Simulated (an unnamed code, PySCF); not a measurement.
The pair A = PH3 (SMILES P) (first 4 atoms), B = CHN (SMILES C#N); geometry from B3LYP-D3(BJ)/def2-TZVP.
(charge 0, multiplicity 1):
```xyz
7

P     -0.6471    -0.6245     0.2414
H      0.1374     0.5475     0.1094
H      0.4768    -1.4811     0.3387
H     -0.7952    -0.8073    -1.1568
C     -0.3521    -0.1909     3.6327
N      0.7722     0.0090     3.7343
H     -1.3969    -0.3778     3.5277
```

Cores are frozen in the correlated methods. Rows in 6-31G* carry no dispersion term and start afresh at each structure (6-31G* with six Cartesian d functions).

Codes used: the unnamed code with Gaussian orbitals; PySCF for 6-31G* rows. Each number belongs to the level named beside it.

Total energies (hartree), monomers frozen at their geometry in the pair:

```
structure              B3LYP/6-31G*  CCSD(T)/aug-cc-pV(D+d)Z  CCSD(T)/aug-cc-pV(T+d)Z
---------------------  ------------  -----------------------  -----------------------
AB                     -436.5644319             -435.8597453             -435.9825048
A in the pair's basis  -343.1403380             -342.6547990             -342.6992609
B in the pair's basis   -93.4229503              -93.2030664              -93.2808935
A                      -343.1401897             -342.6543016             -342.6989876
B                       -93.4223396              -93.2026921              -93.2807633
```

### Question
Work out the interaction energy without and with the counterpoise correction, and the superposition error, for each level.

### Answer

E(AB) − E(A) − E(B), times 627.509 kcal/mol, with the monomers in their own basis and then in the pair's basis:
- B3LYP/6-31G*: -1.19 uncorrected, -0.72 corrected; the monomers gain 0.48 kcal/mol from borrowed functions
- CCSD(T)/aug-cc-pV(D+d)Z: -1.73 uncorrected, -1.18 corrected; the monomers gain 0.55 kcal/mol from borrowed functions
- CCSD(T)/aug-cc-pV(T+d)Z: -1.73 uncorrected, -1.47 corrected; the monomers gain 0.25 kcal/mol from borrowed functions
